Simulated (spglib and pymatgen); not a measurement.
Space group Pnma (No. 62); a = 8.529 Å, b = 5.425 Å, c = 10.164 Å, α = 90.00°, β = 90.00°, γ = 90.00°

```
atom  site  symmetry       x       y       z
----  ----  --------  ------  ------  ------
Ba      4c       .m.  0.0209  0.2500  0.6707
Ba      4c       .m.  0.1457  0.2500  0.0826
Si      4c       .m.  0.2491  0.2500  0.3991
```

Generate every atomic position in the conventional cell.

12 atoms, in fractional coordinates:

```json
[
 {"atom": "Ba", "x": "0.0209", "y": "0.2500", "z": "0.6707"},
 {"atom": "Ba", "x": "0.4791", "y": "0.7500", "z": "0.1707"},
 {"atom": "Ba", "x": "0.5209", "y": "0.2500", "z": "0.8293"},
 {"atom": "Ba", "x": "0.9791", "y": "0.7500", "z": "0.3293"},
 {"atom": "Ba", "x": "0.1457", "y": "0.2500", "z": "0.0826"},
 {"atom": "Ba", "x": "0.3543", "y": "0.7500", "z": "0.5826"},
 {"atom": "Ba", "x": "0.6457", "y": "0.2500", "z": "0.4174"},
 {"atom": "Ba", "x": "0.8543", "y": "0.7500", "z": "0.9174"},
 {"atom": "Si", "x": "0.2491", "y": "0.2500", "z": "0.3991"},
 {"atom": "Si", "x": "0.2509", "y": "0.7500", "z": "0.8991"},
 {"atom": "Si", "x": "0.7491", "y": "0.2500", "z": "0.1009"},
 {"atom": "Si", "x": "0.7509", "y": "0.7500", "z": "0.6009"}
]
```

The structure is the DFT-relaxed one (GGA, GGA+U or r2SCAN) of Materials Project entry mp-9905. By spglib and pymatgen, symprec 0.01 Å.
